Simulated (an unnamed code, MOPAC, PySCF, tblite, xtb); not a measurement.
Energy landscape of H₃Si, doublet: map of symmetric stretch and umbrella angle. Scanned: Si-H bond length and angle between the Si-H bonds and the threefold axis (90 = planar).

Methods: GFN2-xTB, 300 K electronic temperature (tblite); UHF/def2-SVP (PySCF); FCI/cc-pVDZ = full CI/cc-pVDZ, frozen core (unnamed code); UHF/cc-pVDZ (unnamed code); MP2/cc-pVDZ = unnamed code with MP2 on UHF/cc-pVDZ, frozen core; CCSD/cc-pVDZ = unnamed code with CCSD on UHF/cc-pVDZ, frozen core; CCSD(T)/cc-pVDZ = unnamed code with CCSD(T) on UHF/cc-pVDZ, frozen core; CASSCF(7,7)/cc-pVDZ (unnamed code); MRCISD+Q/cc-pVDZ = FIC MRCISD+Q on CASSCF(7,7)/cc-pVDZ, frozen core run with the unnamed code; NEVPT2/cc-pVDZ = SC NEVPT2 on CASSCF(7,7)/cc-pVDZ, frozen core in the unnamed code; NEVPT4(SD)/cc-pVDZ = FIC NEVPT4(SD) on CASSCF(7,7)/cc-pVDZ, frozen core (unnamed code); CCSDT/cc-pVDZ = CCSDT on UHF/cc-pVDZ, frozen core run with the unnamed code; CCSDT(Q)/cc-pVDZ = CCSDT(Q) on UHF/cc-pVDZ, frozen core run with the unnamed code; UKS-PBE/cc-pVDZ = unrestricted PBE/cc-pVDZ (unnamed code); UKS-BLYP/cc-pVDZ = unrestricted BLYP/cc-pVDZ (unnamed code); PM7, unrestricted, heats of formation (MOPAC); PM3, unrestricted, heats of formation (MOPAC); GFN1-xTB (xtb); UKS-B3LYP/6-31G* = unrestricted B3LYP/6-31G*, spherical d run with PySCF 2.14.0; UHF/STO-3G = PySCF with unrestricted Hartree-Fock/STO-3G; UHF/LANL2DZ = unrestricted Hartree-Fock/LANL2DZ, with its core potentials past Ne run with PySCF; UKS-M06-2X/6-31G* = unrestricted M06-2X/6-31G*, spherical d (PySCF).

Energies in eV at chosen points (x: Si-H bond length (Å); y: angle between the Si-H bonds and the threefold axis (90 = planar) (°)), relative to x = 1.50, y = 106.55:

```csv
method,"(1.70, 106.55)","(1.85, 90)","(1.63, 118.46)","(1.85, 102.84)","(1.59, 102.84)","(1.63, 130)","(1.30, 125.58)"
GFN2-xTB,0.977,2.389,0.734,2.029,0.363,1.530,2.189
UHF,1.056,3.096,0.767,2.591,0.375,1.899,2.462
FCI/cc-pVDZ,0.858,2.546,0.615,2.150,0.280,1.578,2.438
UHF/cc-pVDZ,0.998,3.019,0.725,2.499,0.347,1.863,2.501
MP2/cc-pVDZ,0.953,2.841,0.681,2.374,0.320,1.698,2.411
CCSD/cc-pVDZ,0.884,2.615,0.634,2.212,0.290,1.618,2.436
CCSD(T)/cc-pVDZ,0.866,2.568,0.620,2.171,0.283,1.589,2.436
"CASSCF(7,7)/cc-pVDZ",0.662,2.236,0.492,1.822,0.192,1.454,2.604
MRCISD+Q/cc-pVDZ,0.859,2.545,0.612,2.155,0.280,1.577,2.425
NEVPT2/cc-pVDZ,0.783,2.391,0.563,2.019,0.244,1.505,2.477
NEVPT4(SD)/cc-pVDZ,0.847,2.515,0.604,2.132,0.274,1.562,2.430
CCSDT/cc-pVDZ,0.859,2.551,0.615,2.153,0.280,1.578,2.437
CCSDT(Q)/cc-pVDZ,0.858,2.547,0.614,2.151,0.280,1.578,2.437
UKS-PBE/cc-pVDZ,0.684,2.223,0.482,1.856,0.194,1.380,2.475
UKS-BLYP/cc-pVDZ,0.687,2.253,0.484,1.837,0.210,1.410,2.455
PM7,1.512,3.268,1.330,3.344,0.400,2.264,2.003
PM3,0.961,3.906,0.656,2.553,0.257,1.422,1.279
GFN1-xTB,0.925,2.914,0.330,2.164,0.442,0.842,1.336
UKS-B3LYP/6-31G*,0.884,2.622,0.613,2.188,0.303,1.572,2.311
UHF/STO-3G,2.169,5.405,1.317,4.780,0.921,2.682,1.655
UHF/LANL2DZ,1.094,2.914,0.809,2.605,0.373,1.893,2.338
UKS-M06-2X/6-31G*,0.985,2.850,0.659,2.390,0.349,1.593,2.221
```
